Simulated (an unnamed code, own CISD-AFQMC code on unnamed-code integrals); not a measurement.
ClFSi, SMILES `F[Si]Cl` (excited triplet) (charge 0, multiplicity 3). This triplet is an excited state, 2.72 eV above the relaxed singlet at the level composite: frozen-core CCSD(T) with HF/cc-pV5Z and the correlation energy extrapolated as X^-3 from cc-pVQZ and cc-pV5Z, plus CCSDT(Q) minus CCSD(T) in cc-pVDZ // PBE0-D3(BJ)/def2-TZVP (unnamed code).

Cartesian coordinates (Å):
SMILES: [Si](F)Cl
```xyz
3

F     -1.4519    -0.3722     0.0000
Si    -0.1963     0.6220     0.0000
Cl     1.6482    -0.2498     0.0000
```
Charge 0, spin multiplicity 3.

Frozen-core correlation energies in cc-pVDZ at a geometry from PBE0-D3(BJ)/def2-TZVP, on an HF energy of -847.87854 Ha (<S^2> = 2.00). Wave-function levels are from the unnamed code, the walk from an own CISD-AFQMC code on the unnamed code integrals (time step 0.005/Ha, trial state from CCSD amplitudes, largest double 0.04).

```json
[
 {"level": "MP2", "correlation energy (mHa)": "-375.2"},
 {"level": "CCSD", "correlation energy (mHa)": "-394.2"},
 {"level": "CCSD(T)", "correlation energy (mHa)": "-402.2"},
 {"level": "CCSDT(Q)", "correlation energy (mHa)": "-403.9"}
]
```

**Question.** What correlation energy does phaseless AFQMC give, and where does it lie among these levels?

**Answer.** -403.5 ± 0.3 mHa (one standard error). AFQMC minus each level: MP2 -28.3 mHa, CCSD -9.3 mHa, CCSD(T) -1.2 mHa, CCSDT(Q) +0.5 mHa.
